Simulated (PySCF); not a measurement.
Gas-phase reaction: In(CH3)3 + C5H8 (cyclic) = InH + 4 C2H4

Energies from PySCF, thermal terms from the rigid-rotor harmonic-oscillator model, ideal gas at 1 bar. † marks an energy on the PBE0/def2-TZVP geometry and frequencies. CCSD(T) freezes the core. All species are closed-shell singlets. B3LYP is the form with VWN-RPA correlation. In: scalar-relativistic def2 core potential, no spin-orbit coupling. InH: computed as isolated molecules; such fragments, hydroxides, amides, oligomers or adducts are transient or little studied in the gas. CCSD(T) isn't extrapolated to the basis-set limit.

ωB97X-V/def2-TZVP† gives ΔH°(298 K) = 345 kJ.

Task: What do ωB97M-V/def2-TZVP†, CCSD(T)/def2-SVP†, B3LYP/def2-TZVP† give?

Result: ωB97M-V/def2-TZVP†: 317 kJ; CCSD(T)/def2-SVP†: 282 kJ; B3LYP/def2-TZVP†: 221 kJ. For scale, ΔH°(298 K) is 345 kJ at this level, 317 kJ at ωB97M-V/def2-TZVP†, and runs from 173 to 445 kJ over the 15 levels computed.
